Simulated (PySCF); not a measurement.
Gas-phase reaction: 3 SiHCl₂ + c-Si₃H₆ = 3 SiH₃Cl + 3 SiCl

Energies from PySCF (xtb for GFN2), thermal terms from the rigid-rotor harmonic-oscillator model, ideal gas at 1 bar. † marks an energy on the PBE0/def2-TZVP geometry and frequencies; other levels use their own. Open shells (unrestricted): SiHCl₂ (multiplicity 2), SiCl (multiplicity 2, electronic degeneracy 4); the rest are closed-shell singlets. GFN2 has no spin-polarisation term. Spin-orbit splitting is ignored; it lowers the true energy and changes the entropy of SiCl. SiHCl₂, c-Si₃H₆: computed as isolated molecules; such fragments, hydroxides, amides, oligomers or adducts are transient or little studied in the gas. The harmonic model lacks anharmonicity and excited electronic states, which grow with temperature; levels with a mode under 35 cm⁻¹ are left out.

```json
[
 {"level": "BLYP/def2-TZVP†", "ΔE electronic, kJ": "157", "ΔH°(298 K), kJ": "159", "ΔS°(298 K), J/K": "271", "ΔG°(2000 K), kJ": "-328"},
 {"level": "GFN2-xTB", "ΔE electronic, kJ": "-36", "ΔH°(298 K), kJ": "-34", "ΔS°(298 K), J/K": "261", "ΔG°(2000 K), kJ": "-503"},
 {"level": "PBE/def2-TZVP†", "ΔE electronic, kJ": "264", "ΔH°(298 K), kJ": "267", "ΔS°(298 K), J/K": "271", "ΔG°(2000 K), kJ": "-220"},
 {"level": "PBE0/def2-SVP†", "ΔE electronic, kJ": "266", "ΔH°(298 K), kJ": "269", "ΔS°(298 K), J/K": "271", "ΔG°(2000 K), kJ": "-218"},
 {"level": "ωB97X-V/def2-TZVP†", "ΔE electronic, kJ": "239", "ΔH°(298 K), kJ": "242", "ΔS°(298 K), J/K": "271", "ΔG°(2000 K), kJ": "-245"}
]
```
ΔH° is lowest at GFN2-xTB and highest at PBE0/def2-SVP†. No reference value is set beside these.
